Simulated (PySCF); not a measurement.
Gas-phase reaction: SiHF₂ + F₂ ⇌ SiF₃ + HF

Computed with PySCF (xtb for GFN2) and rigid-rotor harmonic-oscillator thermochemistry at 1 bar. † marks an energy on the PBE0/def2-TZVP geometry and frequencies; other levels use their own. 6-31G* has spherical d functions here. Open shells (unrestricted): SiHF₂ (multiplicity 2), SiF₃ (multiplicity 2); the rest are closed-shell singlets. GFN2 has no spin-polarisation term. SiHF₂: computed as isolated molecules; such fragments, hydroxides, amides, oligomers or adducts are transient or little studied in the gas. The harmonic model lacks anharmonicity and excited electronic states, which grow with temperature; levels with a mode under 35 cm⁻¹ are left out.

ΔH° and ΔS° at 298 K: BLYP/def2-TZVP† -620 kJ, -17 J/K; GFN2-xTB -444 kJ, -16 J/K; HF/6-31G* -665 kJ, -18 J/K.

Task: With the heat capacities included, give log10 K (1 bar) at 600, 1000, 1200, 2000, 2500 K from BLYP/def2-TZVP†, GFN2-xTB, HF/6-31G*.

Result: 
```json
[
 {"T (K)": "600", "BLYP/def2-TZVP†": "53.2", "GFN2-xTB": "37.8", "HF/6-31G*": "57.1"},
 {"T (K)": "1000", "BLYP/def2-TZVP†": "31.6", "GFN2-xTB": "22.4", "HF/6-31G*": "34.0"},
 {"T (K)": "1200", "BLYP/def2-TZVP†": "26.2", "GFN2-xTB": "18.5", "HF/6-31G*": "28.2"},
 {"T (K)": "2000", "BLYP/def2-TZVP†": "15.4", "GFN2-xTB": "10.8", "HF/6-31G*": "16.6"},
 {"T (K)": "2500", "BLYP/def2-TZVP†": "12.2", "GFN2-xTB": "8.4", "HF/6-31G*": "13.2"}
]
```
